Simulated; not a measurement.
**Hybrid functionals on Ge, the end x = 1 of the diamond Si-Ge line (64 atoms)**

What does exact exchange change in Ge, the end x = 1 of the diamond Si-Ge line (64 atoms)?

Program: an electronic-structure code. Level of theory: Kohn-Sham DFT, PBE, PAW (set soft_2), plane waves. Results are calculated unless marked as measured.

This is a report of a sequence of runs, with most program output left out.

## (1) Set-up

The cell holds 64 atoms: 64 Ge. Its edges and angles: a = 11.520 Å, b = 11.520 Å, c = 11.520 Å, α = 90.0°, β = 90.0°, γ = 90.0°. It derives from Ge. Diamond Si-Ge: 64 atoms, 64 of 64 Si sites given to Ge at random, cell and internal coordinates interpolated linearly between the end members (Vegard's rule); not relaxed, displaced by a Gaussian of 0.02 Å. Lattice constants are starting values near those of PBE.

What the set-up can't give: The host structure and its lattice constant were typed by rule, without a check against the phase diagram. Sampling is at Γ alone, for a cell whose shortest periodic width is 12 Å.

## (2) Plane-wave single point

This run is the reference for what follows, at a cutoff of 420 eV.

input.yaml

```yaml
crystal:
  lattice:
    - [11.52, 0.0, 0.0]
    - [0.0, 11.52, 0.0]
    - [0.0, 0.0, 11.52]
  atoms:
    - { symbol: Ge, position: [0.00282, 0.99894, 0.99908] }
    - { symbol: Ge, position: [0.12314, 0.1265, 0.121] }
    - { symbol: Ge, position: [0.00303, 0.24868, 0.25055] }
    - { symbol: Ge, position: [0.12457, 0.37754, 0.37142] }
    - { symbol: Ge, position: [0.24944, 0.99933, 0.25197] }
    - { symbol: Ge, position: [0.37309, 0.1247, 0.37348] }
    - { symbol: Ge, position: [0.25007, 0.25101, 0.99809] }
    - { symbol: Ge, position: [0.37699, 0.37657, 0.12587] }
[... 52 atom lines left out ...]
    - { symbol: Ge, position: [0.74779, 0.50054, 0.75087] }
    - { symbol: Ge, position: [0.87725, 0.62481, 0.87393] }
    - { symbol: Ge, position: [0.75098, 0.75042, 0.50049] }
    - { symbol: Ge, position: [0.87487, 0.87701, 0.62564] }
kpoints:
  mp_grid: { grid: [1, 1, 1] }
hamiltonian:
  xc: pbe
scf:
  occupations: { method: fermi_dirac, width: 0.025 }
output:
  forces: true
  stress: true
  populations: true
  dos:
    method: { smearing: { sigma: 0.08 } }
    de: 0.1
    projected: { site_lists: { Ge: [Ge] } }
  eigenvalues: true
  write_density: true
  write_potential: true
  volumetric_format: npy
```

The run is started by

```
> dft run input.yaml --threads 4 --pin off --max-ram 8192MiB --backend cpu --events-out ev --progress --plain --runs-dir out
```

The job ended after 29 s (4 threads of Intel Xeon Platinum 8488C (Sapphire Rapids), shared host; peak memory 2.4 GiB; 89 s of CPU time).

Numbers from this run:

```yaml
free_energy: -274870.3000 eV
free_energy_per_atom: -4294.8484 eV/atom
scf_cycles: 13
pressure: 2.195 GPa
r_m_s_force_component: 0.2232 eV/Å
longest_force: 0.8331 eV/Å
fermi_energy: 7.908 eV
levels_partly_filled_by_over_2_per_cent: 7
spilling_of_the_projection: 0.001343
```

The r.m.s. force component of 0.22 eV/Å and the pressure of 2.2 GPa set the scale for the differences below.

## (3) Functional HSE06

HSE06 mixes in a quarter of exact exchange at short range, which counters self-interaction, at a higher cost.

This step: Kohn-Sham DFT, HSE06, PAW (set soft_2), plane waves.

input.yaml, as its differences from that of step 2:

```diff
@@ -10,3 +10,3 @@
 hamiltonian:
-  xc: pbe
+  xc: hse06
 scf:
@@ -22,4 +22 @@
   eigenvalues: true
-  write_density: true
-  write_potential: true
-  volumetric_format: npy
```

Wall time 10 min (4 threads); peak memory 6.2 GiB.

The program notes that the gap was narrow in the semilocal warm-up, the exchange threshold is loose for the stress and the SCF threshold is loose for the stress.

Forces differ from the reference by 88 meV/Å r.m.s., 40 % of their size; the pressure by -4.8 GPa. It took 10 min and 50 cycles; the reference's time can't be set against it, since the two runs asked for unlike analyses.

Read from the output:

```yaml
free_energy: -274925.7159 eV
free_energy_per_atom: -4295.7143 eV/atom
scf_cycles: 50
pressure: -2.586 GPa
r_m_s_force_component: 0.2619 eV/Å
longest_force: 0.9749 eV/Å
fermi_energy: 7.8 eV
spacing_of_highest_filled_and_lowest_empty_level: 0.3581 eV
spilling_of_the_projection: 0.001468
```

Length of the force by element:

```csv
element,coordination,atoms,mean length of the force (eV/Å),spread,least,most
Ge,all,64,0.407,0.200,0.0878,0.975
```

The mean of these charges, 0.021 e, is only the charge that the projection spills.

Löwdin charges by element (they lack the spilled electrons, 0.021 e an atom on average):

```
element  coordination  atoms  mean charge (e)  spread   least    most
     Ge           all     64           0.0206  0.0033  0.0139  0.0288
```

Density of states as counts of states in windows of 1 eV (from the Fermi level), total and the larger projections:

| from (eV) | to (eV) | total | Ge p | Ge s |
| --- | --- | --- | --- | --- |
| -14 | -13 | 2.0 | 0.0 | 2.0 |
| -13 | -12 | 12.4 | 3.0 | 9.3 |
| -12 | -11 | 31.6 | 8.0 | 23.5 |
| -11 | -10 | 0.0 | 0.0 | 0.0 |
| -10 | -9 | 36.0 | 12.3 | 23.6 |
| -9 | -8 | 8.0 | 5.0 | 2.9 |
| -8 | -7 | 22.9 | 10.6 | 12.2 |
| -7 | -6 | 1.1 | 0.5 | 0.6 |
| -6 | -5 | 12.0 | 5.1 | 6.8 |
| -5 | -4 | 46.0 | 44.6 | 1.1 |
| -4 | -3 | 14.0 | 13.8 | 0.1 |
| -3 | -2 | 24.0 | 23.9 | 0.0 |
| -2 | -1 | 40.0 | 39.8 | 0.0 |
| -1 | 0 | 6.0 | 5.9 | 0.0 |
| 0 | 1 | 10.1 | 3.0 | 6.8 |
| 1 | 2 | 23.9 | 15.8 | 6.2 |
| 2 | 3 | 27.4 | 18.9 | 7.0 |
| 3 | 4 | 14.6 | 8.5 | 3.7 |
| 4 | 5 | 40.1 | 28.2 | 7.1 |

The curve was stored every 0.100 eV, coarse against its broadening of 0.08 eV, so these counts are rough.

The stored curve holds about 256 of the 896 electrons; the rest, give or take the few that broadening carries across the Fermi level, lie in deeper levels below its range.

The levels nearest the highest filled one (over half full), pooled over k-points and spins:

| level less the highest filled one (eV) | occupation |
| --- | --- |
| -1.43 | 2 |
| -1.42 | 2 |
| -1.39 | 2 |
| -0.0698 | 2 |
| -0.0646 | 2 |
| 0 | 2.00 |
| 0.358 | 0.002 |
| 0.618 | 0 |
| 0.639 | 0 |
| 0.643 | 0 |
| 0.657 | 0 |
| 1.27 | 0 |

## (4) Functional r2SCAN (500 eV)

The meta-GGA r2SCAN uses the kinetic energy density as well as the density and its gradient. Besides, the cutoff goes from 420 to 500 eV.

This step: Kohn-Sham DFT, r2SCAN, PAW (set soft_2), plane waves.

input.yaml, as its differences from that of step 3:

```diff
@@ -10,3 +10,3 @@
 hamiltonian:
-  xc: hse06
+  xc: r2scan
 scf:
```

It took 44 s on 4 threads; peak memory 4.9 GiB; 2.8 min of CPU time.

Forces differ from the reference by 18 meV/Å r.m.s., 7.9 % of their size; the pressure by -3.2 GPa. It took 44 s and 9 cycles; the reference's time can't be set against it, since the two runs asked for unlike analyses.

## (5) Functional LDA

LDA has no gradient correction and tends to overbind.

This step: Kohn-Sham DFT, LDA, PAW (set soft_2), plane waves.

input.yaml, as its differences from that of step 4:

```diff
@@ -10,3 +10,3 @@
 hamiltonian:
-  xc: r2scan
+  xc: lda
 scf:
```

The job ended after 18 s (4 threads; peak memory 2.3 GiB; 68 s of CPU time).

Forces differ from the reference by 57 meV/Å r.m.s., 25 % of their size; the pressure by -4.0 GPa.

## (6) Functional PBEsol

PBEsol restores the gradient expansion of exchange for slowly varying densities and usually gives shorter bonds in solids than PBE.

This step: Kohn-Sham DFT, PBEsol, PAW (set soft_2), plane waves.

input.yaml, as its differences from that of step 5:

```diff
@@ -10,3 +10,3 @@
 hamiltonian:
-  xc: lda
+  xc: pbesol
 scf:
```

The job ended after 22 s (4 threads; peak memory 2.4 GiB).

Forces differ from the reference by 34 meV/Å r.m.s., 15 % of their size; the pressure by -2.3 GPa.

## (7) A run with a doubtful setting

A doubtful change is made on purpose, to see how the program answers.

This step: Kohn-Sham DFT, PBE, PAW (set soft_2), localised support functions (tight).

input.yaml, the sections that differ from step 6:

```yaml
hamiltonian:
  xc: pbe
scf:
  occupations: { method: fermi_dirac, width: 0.025 }
  eigensolver: { kind: { support_functions: { accuracy: tight } } }
  max_iter: 100
output:
  forces: true
# crystal, kpoints: as in step 6
```

Elapsed: 0.02 s, on 4 threads; peak memory 0.035 GiB.

The run ended with an error.

The program's message: “Error: YAML parse error: error: line 77 column 47: unknown variant `tight`, expected one of low, medium, high”

The fault in the input: an unknown accuracy word (support_functions.accuracy = "tight"). The fix is to type low, medium or high.

## (8) Other settings

This functional strengthens the gradient correction of exchange, which tends to weaken binding against PBE. Changed here: hamiltonian.xc = "revpbe", scf.occupations.method = "tetrahedron_uncorrected" and scf.occupations.width removed.

This step: Kohn-Sham DFT, revPBE, PAW (set soft_2), plane waves.

input.yaml, the sections that differ from step 7:

```yaml
hamiltonian:
  xc: revpbe
scf:
  occupations: { method: tetrahedron_uncorrected }
output:
  forces: true
  stress: true
  populations: intrinsic
  dos:
    method: { smearing: { sigma: 0.1 } }
    de: 0.1
    projected: { site_lists: { Ge: [Ge] } }
  eigenvalues: true
# crystal, kpoints: as in step 7
```

Wall time 20 s (4 threads); peak memory 2.4 GiB.

Notices of the run: tetrahedra set aside.

The program set the tetrahedra aside and kept another filling, so they aren't tested. Forces differ from the reference by 112 meV/Å r.m.s., 50 % of their size; the pressure by +0.72 GPa.

## (9) Cost against change

Differences are against the plane-wave reference (Kohn-Sham DFT, PBE, PAW (set soft_2), plane waves), whose r.m.s. force component is 0.223 eV/Å. Times are for 4 threads of Intel Xeon Platinum 8488C (Sapphire Rapids), shared host. The reference's time includes grids, which some other runs skip.

```csv
run,"Δ force, r.m.s. (meV/Å)",share of r.m.s. force (%),Δ pressure (GPa),cycles,time,host memory (GiB)
reference,-,-,-,13,29 s,2.4
functional HSE06,88.2,39.5,-4.78,50,10 min,6.2
functional r2SCAN (500 eV),17.7,7.93,-3.25,9,44 s,4.9
functional LDA,56.5,25.3,-3.97,10,18 s,2.3
functional PBEsol,34.3,15.4,-2.33,11,22 s,2.4
"hamiltonian.xc = "revpbe", scf.occupations.method = "tetrahedron_uncorrected" and scf.occupations.width removed",112,50.0,0.716,10,20 s,2.4
```

## (10) What the reference run shows

With the settings judged, the reference run is read for its physics.

Length of the force by element:

| element | coordination | atoms | mean length of the force (eV/Å) | spread | least | most |
| --- | --- | --- | --- | --- | --- | --- |
| Ge | all | 64 | 0.350 | 0.163 | 0.0355 | 0.833 |

The mean of these charges, 0.019 e, is only the charge that the projection spills.

Löwdin charges by element (they lack the spilled electrons, 0.019 e an atom on average):

| element | coordination | atoms | mean charge (e) | spread | least | most |
| --- | --- | --- | --- | --- | --- | --- |
| Ge | all | 64 | 0.0188 | 0.0027 | 0.0123 | 0.0236 |

Density of states as counts of states in windows of 1 eV (from the Fermi level), total and the larger projections:

```
from (eV)  to (eV)  total  Ge p  Ge s
      -18      -13    0.0   0.0   0.0
      -13      -12    2.0   0.0   2.0
      -12      -11   12.0   2.8   9.1
      -11      -10   32.0   7.9  24.0
      -10       -9    0.0   0.0   0.0
       -9       -8   36.0  11.8  24.0
       -8       -7    8.0   4.8   3.1
       -7       -6   24.0  10.4  13.4
       -6       -5    0.0   0.0   0.0
       -5       -4   12.0   4.6   7.3
       -4       -3   48.2  46.6   1.2
       -3       -2   13.4  13.4   0.0
       -2       -1   62.4  62.0   0.0
       -1        0    6.0   2.7   3.2
        0        1   23.8  14.8   7.4
        1        2   33.8  23.2   9.1
        2        3   18.5  12.6   3.8
        3        4   17.0  14.1   0.4
```

The curve was stored every 0.10 eV, coarse against its broadening of 0.08 eV, so these counts are rough.

Between -25 and -18 eV lie 640 more states.

The levels nearest the highest filled one (over half full), pooled over k-points and spins:

```
level less the highest filled one (eV)  occupation
                                -0.880           2
                                -0.869           2
                                -0.843           2
                                -0.837           2
                                -0.814           2
                                     0           2
                                 0.431       0.963
                                 0.433        0.92
                                 0.445       0.697
                                 0.458       0.475
                                 0.463       0.406
                                 0.473       0.295
```

Valence density in the ac plane at fractional y = 0.000, with atoms of Ge within 0.2 Å of it. It is the smooth field of the valence electrons, not physical close to the nuclei.

Ten steps, logarithmic in the rise over the least value, from '_' (0 e/Å³) to '@' (35 e/Å³), each cell a mean:
```
%%++::..__________________..--##%%++::..__________________..--**
::::..____________________....::::::..____________________....::
________________________________________________________________
____________........________________________........____________
__________..::==++--..____________________..::====--..__________
__________..==%%@@**::..__________________..==%%@@**::..________
__________..--##%%++::____________________..--##%%++::__________
__________....::::....____________________....::::....__________
________________________________________________________________
....________________________........________________________....
==--..____________________..::==++--..____________________..::==
@@**::..__________________..==%%@@**::..__________________..--%%
%%++::..__________________..--**%%++::..__________________..--**
::::..____________________....::::....____________________....::
________________________________________________________________
____________........________________________........____________
__________..::====--..____________________..::--==::..__________
__________..==%%@@**::..__________________..==%%@@**::..________
__________..--##%%++::____________________..--##%%++::..________
____________..::::....____________________....::::::..__________
________________________________________________________________
....__________________________......________________________....
==--....__________________..::====--..____________________..::--
@@##::..__________________..==%%@@**::..__________________..--%%
```
Columns run along a (11.5 Å), rows up along c (11.5 Å). Atoms in or near the plane, at fractional coordinates: Ge at (0.00, 0.00), Ge at (0.25, 0.25), Ge at (0.00, 0.50), Ge at (0.25, 0.75), Ge at (0.50, 0.00), Ge at (0.75, 0.25), Ge at (0.50, 0.50), Ge at (0.75, 0.75).

(Part 1 of 2 ends here.)

[Logs are printed without paths, hosts, clocks, repeated set-up lines and the standing remarks that a program may print on its own settings, such as how far it seeks lower states.]

[Hosts, paths, dates, database ids (printed as entryN), source tags and the programs' standing remarks are cut or masked in the printed files.]
